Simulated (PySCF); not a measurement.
C$_{3}$H$_{12}$BN, charge -1, doublet, at the geometry of the source list (a state made from the parent by changing its charge; the spin is typed, not shown lowest) (in this run its highest filled SCF level lies above zero, so its values depend strongly on the basis, on diffuse functions most of all); PBE/6-31G in PySCF.

Input for PySCF:
```python
from pyscf import gto, scf, dft

mol = gto.M(
    atom='''
B     0.737500    1.035200    0.984700
H     1.904500    0.924000    0.772200
H     0.323900    2.116300    0.702500
H     0.442900    0.709500    2.092200
C     0.283700    0.317000   -1.410400
N    -0.020000   -0.028100   -0.026800
C    -1.460800    0.040800    0.186400
C     0.448400   -1.380700    0.251000
H    -0.197100   -0.379600   -2.106700
H     1.360900    0.291300   -1.561500
H    -0.063100    1.327600   -1.615500
H    -1.685900   -0.213500    1.220000
H    -1.992900   -0.647400   -0.480300
H    -1.805100    1.056800    0.004800
H    -0.046100   -2.111900   -0.398600
H     1.523900   -1.430000    0.094900
H     0.245300   -1.627300    1.291100
''',
    basis='6-31g',
    charge=-1,
    spin=1,
    verbose=4,
)

mf = dft.UKS(mol)
mf.xc = 'pbe'
mf.kernel()
```

It wrote (shortened):

```
PySCF version 2.14.0

[INPUT] verbose = 4
[INPUT] num. atoms = 17
[INPUT] num. electrons = 43
[INPUT] charge = -1
[INPUT] spin (= nelec alpha-beta = 2S) = 1
[INPUT] symmetry False subgroup None
[INPUT] Mole.unit = angstrom
[INPUT] Symbol           X                Y                Z      unit          X                Y                Z       unit  Magmom
[...]
nuclear repulsion = 203.414053024147
number of shells = 49
number of NR pGTOs = 158
number of NR cGTOs = 69
basis = 6-31g
ecp = {}

******** <class 'pyscf.dft.uks.UKS'> ********
method = UKS
initial guess = minao
damping factor = 0
level_shift factor = 0
DIIS = <class 'pyscf.scf.diis.CDIIS'>
diis_start_cycle = 1
diis_space = 8
diis_damp = 0
SCF conv_tol = 1e-09
SCF conv_tol_grad = None
SCF max_cycles = 50
direct_scf = True
direct_scf_tol = 1e-13
number electrons alpha = 22  beta = 21
XC library pyscf.dft.libxc version 7.1.2
    S. Lehtola, C. Steigemann, M. J. T. Oliveira, and M. A. L. Marques,  SoftwareX 7, 1–5 (2018)
XC functionals = pbe
    J. P. Perdew, K. Burke, and M. Ernzerhof,  Phys. Rev. Lett. 77, 3865 (1996)
    J. P. Perdew, K. Burke, and M. Ernzerhof,  Phys. Rev. Lett. 78, 1396 (1997)
    J. P. Perdew, K. Burke, and M. Ernzerhof,  Phys. Rev. Lett. 77, 3865 (1996)
    J. P. Perdew, K. Burke, and M. Ernzerhof,  Phys. Rev. Lett. 78, 1396 (1997)
radial grids:
    Treutler-Ahlrichs [JCP 102, 346 (1995); DOI:10.1063/1.469408] (M4) radial grids

becke partition: Becke, JCP 88, 2547 (1988); DOI:10.1063/1.454033
pruning grids: <function nwchem_prune>
grids dens level: 3
symmetrized grids: False
atomic radii adjust function: <function treutler_atomic_radii_adjust>
small_rho_cutoff = 0
Set gradient conv threshold to 3.16228e-05
tot grids = 188000
init E= -200.871141496338

cycle= 1 E= -200.487317029499  delta_E= 0.384  |g|= 0.469  |ddm|= 5.02
cycle= 2 E= -200.368085201834  delta_E= 0.119  |g|= 0.639  |ddm|= 7.45
cycle= 3 E= -200.653648516185  delta_E= -0.286  |g|= 0.0701  |ddm|=  3.6
cycle= 4 E= -200.654941112242  delta_E= -0.00129  |g|= 0.0572  |ddm|= 0.452
cycle= 5 E= -200.656399402567  delta_E= -0.00146  |g|= 0.00828  |ddm|= 0.187
cycle= 6 E= -200.656435196849  delta_E= -3.58e-05  |g|= 0.00337  |ddm|= 0.0434
cycle= 7 E= -200.656441784997  delta_E= -6.59e-06  |g|= 0.000674  |ddm|= 0.0154
cycle= 8 E= -200.656442109642  delta_E= -3.25e-07  |g|= 0.000309  |ddm|= 0.013
cycle= 9 E= -200.656442205405  delta_E= -9.58e-08  |g|= 3.38e-05  |ddm|= 0.00375
cycle= 10 E= -200.656442206931  delta_E= -1.53e-09  |g|= 6.81e-06  |ddm|= 0.000551
cycle= 11 E= -200.656442206981  delta_E= -5.08e-11  |g|= 2.43e-06  |ddm|= 5.48e-05
Extra cycle  E= -200.656442206979  delta_E= 2.39e-12  |g|= 4.03e-06  |ddm|= 4.84e-05
converged SCF energy = -200.656442206979  <S^2> = 0.7507583  2S+1 = 2.0007582
```
